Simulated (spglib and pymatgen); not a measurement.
A powder of BaIn3Pt is tetragonal.

Simulated powder pattern, Cu Kα, λ = 1.54184 Å (kinematic, ideal powder, no thermal factors, no anomalous dispersion; the 18 strongest lines at most, above 1 %, up to 2θ = 90°):

| 2θ (°) | I/Imax (%) |
|---|---|
| 15.14 | 14 |
| 19.93 | 26 |
| 26.16 | 20 |
| 29.46 | 69 |
| 30.36 | 100 |
| 37.33 | 85 |
| 40.64 | 43 |
| 42.95 | 40 |
| 48.25 | 36 |
| 53.82 | 29 |
| 54.17 | 16 |
| 58.19 | 32 |
| 63.05 | 24 |
| 69.57 | 17 |
| 76.11 | 14 |
| 79.88 | 10 |
| 83.26 | 12 |
| 87.98 | 10 |

Question: Assign Miller indices and find the cell.

Answer: Centring I, a = b = 4.8176 Å, c = 11.7071 Å, α = β = γ = 90.00°. Lines: 15.14° (002), 19.93° (101), 26.16° (110), 29.46° (103), 30.36° (112), 37.33° (200), 40.64° (114), 42.95° (105), 48.25° (213), 53.82° (220), 54.17° (116), 58.19° (215), 63.05° (312), 69.57° (314), 76.11° (208), 79.88° (316), 83.26° (325), 87.98° (228). The structure behind the pattern has space group I4mm (No. 107); the lines alone need not fix it.

Structure: Materials Project mp-1227995, relaxed with DFT. Worked out with spglib and pymatgen to 0.01 Å.
